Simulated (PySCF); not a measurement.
HNa, singlet, at a GFN2-xTB geometry (such geometries of metal compounds can be far from the true shape); PySCF with CAMB3LYP/pcseg-1.

The PySCF input:
```python
from pyscf import gto, scf, dft

mol = gto.M(
    atom='''
Na   -0.000000   -0.000000   -0.130348
H     0.000000    0.000000    1.433828
''',
    basis='pcseg-1',
    charge=0,
    spin=0,
    verbose=3,
)

mf = dft.RKS(mol)
mf.xc = 'camb3lyp'
mf.kernel()
mf.analyze()
```

It wrote (shortened):

```
converged SCF energy = -162.820948230945
**** MO energy ****
MO #1   energy= -38.5027607613235  occ= 2
MO #2   energy= -2.28539113982154  occ= 2
MO #3   energy= -1.21708676174825  occ= 2
MO #4   energy= -1.21593048789302  occ= 2
MO #5   energy= -1.21593048789301  occ= 2
MO #6   energy= -0.245368865905247 occ= 2
MO #7   energy= -0.0122591344039429 occ= 0
MO #8   energy= 0.0767623413394563 occ= 0
MO #9   energy= 0.0767623413394609 occ= 0
MO #10  energy= 0.0797729079742786 occ= 0
MO #11  energy= 0.177037727285306  occ= 0
MO #12  energy= 0.626429814439264  occ= 0
MO #13  energy= 2.00190532654177   occ= 0
MO #14  energy= 2.00190532654177   occ= 0
 ** Mulliken atomic charges  **
charge of    0Na =      0.41777
charge of    1H =     -0.41777
Dipole moment(X, Y, Z, Debye):  0.00000,  0.00000, -5.50937
```
